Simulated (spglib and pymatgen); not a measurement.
EuMgGe in Pnma

Space group Pnma (No. 62); a = 7.6335 Å, b = 4.5343 Å, c = 8.4606 Å, α = 90.00°, β = 90.00°, γ = 90.00°

```csv
atom,site,symmetry,x,y,z
Eu,4c,.m.,0.0179,0.7500,0.3173
Mg,4c,.m.,0.3560,0.2500,0.4360
Ge,4c,.m.,0.2244,0.2500,0.1111
```

Task: What layers does a cut along (011) meet, and what is the surface unit cell?

Result: Surface mesh 7.633 Å × 9.599 Å, angle 90.0°, area 73.27 Å². The stacking repeats (up to a lateral shift) every 3.997 Å. Layers (atoms within 0.1 Å grouped), per mesh:

```
layer  height (Å)  atoms  gap to next (Å)
-----  ----------  -----  ---------------
1            0.00    Ge2             0.19
2            0.19    Mg2             0.99
3            1.17    Eu2             0.54
4            1.71    Eu2             0.99
5            2.70    Mg2             0.19
6            2.89    Ge2             1.11
```

The structure is the DFT-relaxed one (GGA, GGA+U or r2SCAN) of Materials Project entry mp-867152. (spglib and pymatgen; tolerance 0.01 Å.)
